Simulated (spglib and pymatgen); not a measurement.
Space group I4/mcm (No. 140); a = b = 12.639 Å, c = 6.266 Å, α = β = γ = 90.00°

```json
[
 {"atom": "Ce", "site": "16k", "symmetry": "m..", "x": "0.2194", "y": "0.0837", "z": "0.0000"},
 {"atom": "Ce", "site": "4b", "symmetry": "-42m", "x": "0.0000", "y": "0.5000", "z": "0.2500"},
 {"atom": "Sn", "site": "8h", "symmetry": "m.2m", "x": "0.1599", "y": "0.3401", "z": "0.0000"},
 {"atom": "Sn", "site": "4a", "symmetry": "422", "x": "0.0000", "y": "0.0000", "z": "0.2500"}
]
```

### Question
List the spots of the zero-order Laue zone for the beam along [111].

### Answer
one of each Friedel pair, out to 0.58 1/Å (kinematic intensities, thin crystal, no double diffraction; above 0.5 % of the strongest):

```
hkl      g (1/Å)  d (Å)  I (%)
-------  -------  -----  -----
2 -2 0     0.224  4.468    0.6
3 -2 -1    0.327  3.059     58
2 -3 1     0.327  3.059     58
3 -3 0     0.336  2.979     30
1 1 -2     0.338  2.957    1.4
2 0 -2     0.356  2.807    100
0 2 -2     0.356  2.807    100
4 -4 0     0.448  2.234    6.6
5 -4 -1    0.531  1.883    0.8
4 -5 1     0.531  1.883    0.8
5 -5 0     0.559  1.787     38
5 -3 -2    0.561  1.783    9.7
3 -5 2     0.561  1.783    9.7
4 -1 -3    0.579  1.726     43
1 -4 3     0.579  1.726     43
```

Coordinates from mp-637308 of the Materials Project (computed, not measured). (spglib and pymatgen; tolerance 0.01 Å.)
